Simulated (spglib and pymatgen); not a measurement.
Space group Pna2₁ (No. 33); a = 7.408 Å, b = 6.056 Å, c = 8.868 Å, α = β = γ = 90.00°

| atom | site | symmetry | x | y | z |
|---|---|---|---|---|---|
| Sm | 4a | 1 | 0.1175 | 0.0632 | 0.7418 |
| B | 4a | 1 | 0.3560 | 0.0992 | 0.0719 |
| S | 4a | 1 | 0.1735 | 0.8322 | 0.4445 |
| S | 4a | 1 | 0.2053 | 0.8651 | 0.0430 |
| S | 4a | 1 | 0.0037 | 0.3882 | 0.2328 |

### Question
Expand the sites to the full conventional cell.

### Answer
20 atoms, in fractional coordinates:

```json
[
 {"atom": "Sm", "x": "0.1175", "y": "0.0632", "z": "0.7418"},
 {"atom": "Sm", "x": "0.3825", "y": "0.5632", "z": "0.2418"},
 {"atom": "Sm", "x": "0.6175", "y": "0.4368", "z": "0.7418"},
 {"atom": "Sm", "x": "0.8825", "y": "0.9368", "z": "0.2418"},
 {"atom": "B", "x": "0.1440", "y": "0.5992", "z": "0.5719"},
 {"atom": "B", "x": "0.3560", "y": "0.0992", "z": "0.0719"},
 {"atom": "B", "x": "0.6440", "y": "0.9008", "z": "0.5719"},
 {"atom": "B", "x": "0.8560", "y": "0.4008", "z": "0.0719"},
 {"atom": "S", "x": "0.1735", "y": "0.8322", "z": "0.4445"},
 {"atom": "S", "x": "0.3265", "y": "0.3322", "z": "0.9445"},
 {"atom": "S", "x": "0.6735", "y": "0.6678", "z": "0.4445"},
 {"atom": "S", "x": "0.8265", "y": "0.1678", "z": "0.9445"},
 {"atom": "S", "x": "0.2053", "y": "0.8651", "z": "0.0430"},
 {"atom": "S", "x": "0.2947", "y": "0.3651", "z": "0.5430"},
 {"atom": "S", "x": "0.7053", "y": "0.6349", "z": "0.0430"},
 {"atom": "S", "x": "0.7947", "y": "0.1349", "z": "0.5430"},
 {"atom": "S", "x": "0.0037", "y": "0.3882", "z": "0.2328"},
 {"atom": "S", "x": "0.4963", "y": "0.8882", "z": "0.7328"},
 {"atom": "S", "x": "0.5037", "y": "0.1118", "z": "0.2328"},
 {"atom": "S", "x": "0.9963", "y": "0.6118", "z": "0.7328"}
]
```

Structure: Materials Project mp-972448, relaxed with DFT. Worked out with spglib and pymatgen to 0.01 Å.
